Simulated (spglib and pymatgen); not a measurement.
Space group F-43m (No. 216); a = 7.0207 Å, b = 7.0207 Å, c = 7.0207 Å, α = 90.00°, β = 90.00°, γ = 90.00°

```tsv
atom	site	symmetry	x	y	z
Er	4a	-43m	0.0000	0.0000	0.0000
Cu	16e	.3m	0.3757	0.3757	0.3757
Au	4d	-43m	0.7500	0.7500	0.7500
```

### Question
List all atoms of the conventional cell.

### Answer
24 atoms, in fractional coordinates:

```tsv
atom	x	y	z
Er	0.0000	0.0000	0.0000
Er	0.0000	0.5000	0.5000
Er	0.5000	0.0000	0.5000
Er	0.5000	0.5000	0.0000
Cu	0.1243	0.1243	0.3757
Cu	0.1243	0.3757	0.1243
Cu	0.1243	0.6243	0.8757
Cu	0.1243	0.8757	0.6243
Cu	0.3757	0.1243	0.1243
Cu	0.3757	0.3757	0.3757
Cu	0.3757	0.6243	0.6243
Cu	0.3757	0.8757	0.8757
Cu	0.6243	0.1243	0.8757
Cu	0.6243	0.3757	0.6243
Cu	0.6243	0.6243	0.3757
Cu	0.6243	0.8757	0.1243
Cu	0.8757	0.1243	0.6243
Cu	0.8757	0.3757	0.8757
Cu	0.8757	0.6243	0.1243
Cu	0.8757	0.8757	0.3757
Au	0.2500	0.2500	0.7500
Au	0.2500	0.7500	0.2500
Au	0.7500	0.2500	0.2500
Au	0.7500	0.7500	0.7500
```

The structure is the DFT-relaxed one (GGA, GGA+U or r2SCAN) of Materials Project entry mp-1077290. (spglib and pymatgen; tolerance 0.01 Å.)
